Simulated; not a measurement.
Bond length: PBE against B3LYP (VWN5) for 7 species with C–Ga bonds (Å; each level at its own relaxed geometries; where no basis is named, def2-TZVP; DFT functionals carry a dispersion term only where D3 is named).

```tsv
species	quantity	PBE	B3LYP (VWN5)	PBE − B3LYP (VWN5)
[Ga(Me)2(NH3)]+, singlet	mean C–Ga bond	1.943	1.946	-0.003
Ga(Me)3 (SMILES [CH3][Ga]([CH3])[CH3]), singlet	mean C–Ga bond	1.991	1.993	-0.002
C2H8GaN (SMILES C[NH][GaH][CH3]), singlet	mean C–Ga bond	1.975	1.978	-0.002
Ga(Me)2Cl (SMILES [CH3][Ga]([CH3])[Cl]), singlet	mean C–Ga bond	1.970	1.972	-0.002
C3H10Ga2 (SMILES CC[CH]([GaH2])[GaH2]), singlet	mean C–Ga bond	1.985	1.987	-0.002
C2H6GaN (SMILES [H]/N=[CH]\[GaH][CH3]), singlet	mean C–Ga bond	1.996	1.996	0.000
CH4GaN (SMILES [H]/N=[CH]/[GaH2]), singlet	mean C–Ga bond	2.004	2.003	+0.002
```

Over these rows PBE lies above B3LYP (VWN5) in 1 and below it in 5. Mean signed difference -0.001 Å (median -0.002), mean absolute 0.002 Å. Range: -0.003 ([Ga(Me)2(NH3)]+, singlet) to +0.002 (CH4GaN (SMILES [H]/N=[CH]/[GaH2]), singlet); nearest: C2H6GaN (SMILES [H]/N=[CH]\[GaH][CH3]), singlet.

B3LYP (VWN5) is itself an approximate functional, so these are differences between two approximations. How the rows were picked: each rests on the lowest structure that B3LYP (VWN5) found for a species, here main-group singlets alone whose bonds of this kind lie within 0.06 Å of each other, and only if it has the bonds drawn (isomer and cluster sets apart). 7 such values of this class stand on points that pass the checks (modes over 15 cm⁻¹, clear bonding, no singlet with degenerate open orbitals and, where defined, T1 under 0.022 for singlets or 0.03 for open shells and <S²> within 0.1 of the pure value); species with a large T1 in CCSD(T) are not taken. For 7 of them PBE reaches like points (same bonds, angles within 12°, torsions within 30°, angle sums at three-coordinate atoms within 8°) that pass too. All of them are shown. Differences are taken before rounding.

C3H10Ga2 (SMILES CC[CH]([GaH2])[GaH2]), singlet, C2H6GaN (SMILES [H]/N=[CH]\[GaH][CH3]), singlet, CH4GaN (SMILES [H]/N=[CH]/[GaH2]), singlet: The multiplicity was held at 1; other spin states were not compared, and one may lie lower.
